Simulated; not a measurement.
Reaction (SMILES): [Au][Au][Au] -> [Au]1[Au][Au]1
Structures are relaxed separately at B3LYP-D3(BJ)/def2-TZVP. Frequencies are from the program. [Au][Au][Au]: The spin state was set by rule; other spins were not relaxed. [Au]1[Au][Au]1: The spin state was set by rule; other spins were not relaxed. A spin state is the lowest found, not a proven ground state.

Quantity: isomerisation energy (enthalpy at 298 K, with B3LYP-D3(BJ) rigid-rotor harmonic-oscillator terms), in kcal/mol. Valence correlation only, unless marked. Open shells are spin-unrestricted. No spin-orbit coupling. Frozen are the shells of the preceding noble gas and the d and f shells that filled before the atom's block. Past Kr the def2 sets carry scalar-relativistic core potentials. CBS marks a two-point X^-3 extrapolation of the correlation energy; Hartree-Fock from the larger set. [CCSD(T)-MP2]/basis is that difference in the basis named.

| level | program | isomerisation energy (kcal/mol) |
|---|---|---|
| HF/def2-SVPD | unnamed code | 0.0 |
| HF/def2-TZVPP | unnamed code | 1.0 |
| HF/def2-QZVPPD | unnamed code | -0.1 |
| SVWN5/def2-TZVPD | unnamed code | 0.6 |
| PBE/def2-TZVPD | unnamed code | 2.3 |
| revPBE/def2-TZVPD | unnamed code | 3.2 |
| PBE0/def2-SVP | unnamed code | 1.5 |
| BHLYP/def2-TZVPD | unnamed code | 1.2 |
| r2SCAN0-D4/def2-TZVPD | unnamed code + dftd4 | -0.1 |
| HSE06/def2-TZVPD | unnamed code | 0.9 |
| CAM-B3LYP-D4/def2-TZVPD | unnamed code + dftd4 | 0.7 |
| LC-wPBE/def2-TZVPD | unnamed code | -1.5 |
| wB97X-V/def2-TZVPD | unnamed code | -0.8 |
| B2GP-PLYP-D3(BJ)/def2-TZVPD | unnamed code + dftd3 | -1.9 |
| B2PLYP/def2-TZVPD | unnamed code | 0.7 |
| RI-MP2/def2-QZVPP | unnamed code | -1.7 |
| RI-MP2/CBS(def2-TZVPP,def2-QZVPP) | unnamed code | -1.8 |
| SCS-MP2/def2-SVPD | unnamed code | -1.1 |
| CCSD/def2-SVPD | unnamed code | -1.0 |
| CCSD(T)/def2-SVPD | unnamed code | -1.7 |
| RI-MP2/CBS(def2-TZVPPD,def2-QZVPPD)+[CCSD(T)-MP2]/def2-SVPD | unnamed code | -1.4 |
